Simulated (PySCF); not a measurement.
Gas-phase reaction: Te(CH3)2 + 2 CHF2 → TeF4 + 4 CH2

Method: PySCF energies (xtb for GFN2) plus ideal-gas RRHO corrections (1 bar). † marks an energy on the PBE0/def2-TZVP geometry and frequencies; other levels use their own. CCSD(T) freezes the core. Open shells (unrestricted): CHF2 (multiplicity 2), CH2 (multiplicity 3); the rest are closed-shell singlets. GFN2 has no spin-polarisation term. B3LYP is the form with VWN-RPA correlation. Te: scalar-relativistic def2 core potential, no spin-orbit coupling. CHF2: computed as isolated molecules; such fragments, hydroxides, amides, oligomers or adducts are transient or little studied in the gas. CCSD(T) isn't extrapolated to the basis-set limit; its ΔH°(298 K) is 1141.2 kJ in def2-SVP and 1074.5 kJ in def2-TZVPP. The harmonic model lacks anharmonicity and excited electronic states, which grow with temperature; levels with a mode under 35 cm⁻¹ are left out. Soft modes under 120 cm⁻¹ make the harmonic entropy rough for Te(CH3)2. Warning, point group unlike the PBE0 one: TeF4 (GFN2-xTB).

ΔH° and ΔS° at 298 K: B3LYP/def2-TZVP† 1063 kJ, 283 J/K; CCSD(T)/def2-SVP† 1141 kJ, 283 J/K; GFN2-xTB 1462 kJ, 283 J/K; HF/def2-TZVP† 717 kJ, 283 J/K.

Question: With the heat capacities included, give log10 K (1 bar) at 500, 600, 1000, 1400, 2500 K from B3LYP/def2-TZVP†, CCSD(T)/def2-SVP†, GFN2-xTB, HF/def2-TZVP†.

Answer: 
```csv
T (K),B3LYP/def2-TZVP†,CCSD(T)/def2-SVP†,GFN2-xTB,HF/def2-TZVP†
500,-96.0,-104.1,-137.6,-59.8
600,-77.3,-84.1,-111.9,-47.1
1000,-39.8,-43.9,-60.5,-21.7
1400,-23.8,-26.7,-38.5,-10.8
2500,-6.4,-8.0,-14.6,0.9
```
